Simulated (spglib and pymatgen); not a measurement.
Data:

```
CELL_PARAMETERS angstrom
      8.28890    -2.13671     0.00000
      8.28890     2.13671     0.00000
     -6.60426     0.00000     8.14895
ATOMIC_POSITIONS crystal
  Sm 0.50000 0.50000 0.00000
  Sm 0.82859 0.82859 0.31496
  Sm 0.17141 0.17141 0.68504
  Sb 0.63978 0.63978 0.40967
  Sb 0.36022 0.36022 0.59033
  Sb 0.17123 0.17123 0.02448
  Sb 0.82877 0.82877 0.97552
  Pt 0.83046 0.83046 0.73112
  Pt 0.16954 0.16954 0.26888
  Pt 0.62285 0.62285 0.84462
  Pt 0.37715 0.37715 0.15538
  Pt 0.50000 0.50000 0.50000
  Pt 0.98274 0.98274 0.67310
  Pt 0.01726 0.01726 0.32690
```

**Question.** What is the symmetry of this crystal? Give space group, standard cell and sites.

**Answer.** Monoclinic, point group 2/m, Pearson symbol mS28; the primitive cell holds 14 atoms. Sites, in one of the equivalent choices of origin:

Space group C2/m (No. 12); a = 16.578 Å, b = 4.273 Å, c = 10.489 Å, α = 90.00°, β = 129.02°, γ = 90.00°

```tsv
atom	site	symmetry	x	y	z
Sm	2b	2/m	0.0000	0.5000	0.0000
Sm	4i	m	0.1714	0.0000	0.6850
Sb	4i	m	0.3602	0.0000	0.5903
Sb	4i	m	0.1712	0.0000	0.0245
Pt	4i	m	0.1695	0.0000	0.2689
Pt	4i	m	0.3771	0.0000	0.1554
Pt	2d	2/m	0.0000	0.5000	0.5000
Pt	4i	m	0.0173	0.0000	0.3269
```

Structure: Materials Project mp-11185, relaxed with DFT. Worked out with spglib and pymatgen to 0.01 Å.
